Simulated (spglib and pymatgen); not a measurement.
The cell below is in an arbitrary setting: basis, origin, orientation and order of atoms are not standard.

```
CELL_PARAMETERS angstrom
      4.66665     4.80965    -5.47222
     -1.88209     0.00000     5.47222
      5.56913     0.00000     0.00000
ATOMIC_POSITIONS crystal
  Mn 0.82841 0.24210 0.14883
  Mn 0.16345 0.57714 0.48131
  Na 0.49593 0.40962 0.31507
  Na 0.15323 0.06692 0.98642
  Na 0.83863 0.75232 0.64372
  O  0.49593 0.11517 0.57929
  O  0.49593 0.70407 0.05085
  O  0.18969 0.39420 0.74588
  O  0.80217 0.42504 0.88426
  O  0.18969 0.81256 0.19050
  O  0.80217 0.00668 0.43964
  Sb 0.49593 0.90962 0.81507
```

Task: Reduce this cell to its standard setting and name the space group.

Result: Monoclinic, point group 2/m, Pearson symbol mS24; the primitive cell holds 12 atoms. Sites, in one of the equivalent choices of origin:

Space group C2/m (No. 12); a = 5.5691 Å, b = 9.6193 Å, c = 5.7868 Å, α = 90.00°, β = 108.98°, γ = 90.00°

| atom | site | symmetry | x | y | z |
|---|---|---|---|---|---|
| Na | 2d | 2/m | 0.0000 | 0.5000 | 0.5000 |
| Na | 4h | 2 | 0.5000 | 0.3287 | 0.5000 |
| Mn | 4g | 2 | 0.0000 | 0.3338 | 0.0000 |
| Sb | 2a | 2/m | 0.0000 | 0.0000 | 0.0000 |
| O | 4i | m | 0.2642 | 0.5000 | 0.2055 |
| O | 8j | 1 | 0.2223 | 0.1531 | 0.2092 |

Coordinates from mp-985626 of the Materials Project (computed, not measured). Worked out with spglib and pymatgen to 0.01 Å.
